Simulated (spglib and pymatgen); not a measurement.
# Cs$_{3}$BiSe$_{3}$ in P2₁3

Space group P2₁3 (No. 198); a = 10.731 Å, b = 10.731 Å, c = 10.731 Å, α = 90.00°, β = 90.00°, γ = 90.00°

| atom | site | symmetry | x | y | z |
|---|---|---|---|---|---|
| Cs | 4a | .3. | 0.3202 | 0.3202 | 0.3202 |
| Cs | 4a | .3. | 0.8115 | 0.8115 | 0.8115 |
| Cs | 4a | .3. | 0.5701 | 0.5701 | 0.5701 |
| Bi | 4a | .3. | 0.0286 | 0.0286 | 0.0286 |
| Se | 12b | 1 | 0.0039 | 0.7920 | 0.1031 |

Generate every atomic position in the conventional cell.

28 atoms, in fractional coordinates:

```tsv
atom	x	y	z
Cs	0.1798	0.6798	0.8202
Cs	0.3202	0.3202	0.3202
Cs	0.6798	0.8202	0.1798
Cs	0.8202	0.1798	0.6798
Cs	0.1885	0.3115	0.6885
Cs	0.3115	0.6885	0.1885
Cs	0.6885	0.1885	0.3115
Cs	0.8115	0.8115	0.8115
Cs	0.0701	0.9299	0.4299
Cs	0.4299	0.0701	0.9299
Cs	0.5701	0.5701	0.5701
Cs	0.9299	0.4299	0.0701
Bi	0.0286	0.0286	0.0286
Bi	0.4714	0.9714	0.5286
Bi	0.5286	0.4714	0.9714
Bi	0.9714	0.5286	0.4714
Se	0.0039	0.7920	0.1031
Se	0.1031	0.0039	0.7920
Se	0.2080	0.6031	0.4961
Se	0.2920	0.3969	0.9961
Se	0.3969	0.9961	0.2920
Se	0.4961	0.2080	0.6031
Se	0.5039	0.7080	0.8969
Se	0.6031	0.4961	0.2080
Se	0.7080	0.8969	0.5039
Se	0.7920	0.1031	0.0039
Se	0.8969	0.5039	0.7080
Se	0.9961	0.2920	0.3969
```

Structure: Materials Project mp-581738, relaxed with DFT. Worked out with spglib and pymatgen to 0.01 Å.
